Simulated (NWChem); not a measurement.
Species: C2H8AlO cation, singlet

```xyz
12

Al     0.0000     0.0000     0.1840
C      1.8565     0.0005     0.7250
H      1.9314     0.0015     1.8185
H      2.3930     0.8858     0.3610
H      2.3928    -0.8857     0.3626
C     -1.8565    -0.0005     0.7250
H     -2.3930    -0.8858     0.3610
H     -2.3928     0.8857     0.3626
H     -1.9314    -0.0015     1.8185
O      0.0000     0.0000    -1.7566
H      0.7973     0.0006    -2.3205
H     -0.7973    -0.0006    -2.3205
```
Atoms are numbered in this order, from 1.

Computed with NWChem. Pople sets run with spherical d functions. Low-valent species are run as closed-shell singlets; no triplet was tried in these runs. STO-3G and 3-21G are far too small for this property and stand as cheap habits. The geometry was optimised at B3LYP/6-31G* (spherical d). Field at 589 nm.

```csv
level,isotropic polarisability (bohr³),anisotropy (bohr³),relative time
B3LYP/STO-3G,26.9,18.5,1
B3LYP/6-31G*,46.2,19.2,4
B3LYP/def2-SVP,47.2,20.4,5
B3LYP/def2-SVPD,53.9,20.0,10
```

The last column is a rough cost ratio, cheapest run = 1.
